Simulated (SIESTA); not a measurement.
A relaxation of cell and atoms of CdS (P1, 2 atoms in the cell) with SIESTA.

Method of the run: GGA PBE, numerical atomic orbitals DZP, PseudoDojo PBE standard norm-conserving potentials (rewritten from UPF to PSML) (SIESTA 5.4.2).

```
CELL_PARAMETERS angstrom
      0.00000     2.94295     2.94295
      2.94295     0.00000     2.94295
      2.94295     2.94295     0.00000
ATOMIC_POSITIONS crystal
  Cd 0.99446 0.00244 0.99792
  S  0.25554 0.24756 0.25208
```

Reference input (self-consistent single point, DFT, GGA PBE, numerical atomic orbitals DZP, PseudoDojo PBE standard norm-conserving potentials (rewritten from UPF to PSML)): XC.functional = GGA; XC.authors = PBE; potentials = PseudoDojo PBE standard; PAO.BasisSize = DZP; PAO.EnergyShift = 0.01 Ry; MeshCutoff = 400 Ry; kgrid.MonkhorstPack = 7 7 7; OccupationFunction = FD; ElectronicTemperature = 0.05 eV; MaxSCFIterations = 150; SCF.Mixer.Method = Pulay; SCF.Mixer.Weight = 0.2. This run's input differs from it in these lines:

```diff
@@ -41,2 +41,7 @@
 Diag.ParallelOverK           true
+MD.TypeOfRun                 FIRE
+MD.Steps                     40
+MD.MaxForceTol               0.02 eV/Ang
+MD.VariableCell              true
+MD.MaxStressTol              0.05 GPa
 WriteForces                  true
```

Output, abridged:

```
        iscf     Eharris(eV)        E_KS(eV)     FreeEng(eV)     dDmax    Ef(eV) dHmax(eV)
   scf:    1    -5061.076520    -5066.922398    -5066.922398  1.517356 -3.283299 12.061869
   scf:    2    -5071.005254    -5069.201467    -5069.201467  0.225236 -3.419967  6.098263
   scf:    3    -5070.196369    -5069.887388    -5069.887388  0.214470 -3.486354  0.511210
   scf:    4    -5069.775156    -5069.849089    -5069.849089  0.093424 -3.770231  1.730386
   scf:    5    -5069.896528    -5069.874135    -5069.874135  0.023911 -3.723111  1.138360
   [... 2 lines left out ...]
   scf:    8    -5069.893715    -5069.893715    -5069.893715  0.000118 -3.654033  0.019489
   scf:    9    -5069.893724    -5069.893721    -5069.893721  0.000707 -3.653104  0.002452
   scf:   10    -5069.893721    -5069.893721    -5069.893721  0.000035 -3.653114  0.001573
   scf:   11    -5069.893721    -5069.893721    -5069.893721  0.000064 -3.653111  0.000081
SCF Convergence by DM+H criterion
max |DM_out - DM_in|         :     0.0000637949
max |H_out - H_in|      (eV) :     0.0000808848
SCF cycle converged after 11 iterations

Using DM_out to compute the final energy and forces

siesta: E_KS(eV) =            -5069.8937

siesta: E_KS - E_eggbox =     -5069.8937

siesta: Atomic forces (eV/Ang):
     1   -0.026895    0.235584    0.099967
     2    0.021438   -0.221168   -0.101769
   Tot   -0.005456    0.014416   -0.001802
   Max    0.235584
   Res    0.144884    sqrt( Sum f_i^2 / 3N )
   Max    0.235584    constrained

Stress tensor Voigt[x,y,z,yz,xz,xy] (kbar):       16.77       17.36       16.88       -0.67        8.01        3.80
(Free)E + p*V (eV/cell)    -5070.4348
Target enthalpy (eV/cell)    -5069.8937

siesta: Stress tensor (static) (eV/Ang**3):
   [... lines left out ...]
siesta: Pressure (static):        -17.00646713  kBar
siesta: Pressure (total):        -17.00646713  kBar
No target stress found, assuming hydrostatic MD.TargetPressure.
Target stress (kBar)
outcell: Cell volume (Ang**3)        :     49.5738
        iscf     Eharris(eV)        E_KS(eV)     FreeEng(eV)     dDmax    Ef(eV) dHmax(eV)
siesta: Pressure (static):         -0.45704440  kBar
siesta: Pressure (total):         -0.45704440  kBar
outcell: Cell volume (Ang**3)        :     49.5738
siesta: FreeEng =     -5069.907977
   [... lines left out ...]
siesta:     0.000286   -0.000166   -0.000039
siesta:    -0.000166    0.000280   -0.000197
siesta:    -0.000039   -0.000197    0.000289

siesta: Cell volume =         49.573829 Ang**3

siesta: Pressure (static):
siesta:                Solid            Molecule  Units
siesta:          -0.00000311         -0.00000404  Ry/Bohr**3
siesta:          -0.00028526         -0.00037090  eV/Ang**3
siesta:          -0.45704440         -0.59424518  kBar
```

The run converged. 

Summary of the result:
| Quantity | Result |
|---|---|
| Free energy E − TS | -5069.9080 eV |
| Top of the valence band (on the code's own zero) | -4.26 eV |
| Gap on the k-point mesh | 1.37 eV |
| Pressure | -0.05 GPa |
| Largest force (vector length) | 0.017 eV/Å |
| Final cell | a = 4.125 Å, b = 4.121 Å, c = 4.123 Å, α = 60.00°, β = 60.03°, γ = 60.01° |
| Final volume per atom | 24.79 Å³ |
| Relaxation steps | 28 |

The starting cell comes from a database of computed structures (which also holds hypothetical and non-ambient phases and stackings), without a prior relaxation at this level. Its atoms were displaced at random from the sites of space group no. 216. Values carry the incompleteness of an atom-centred basis.

Cost on one core of a shared machine: roughly 3 min.
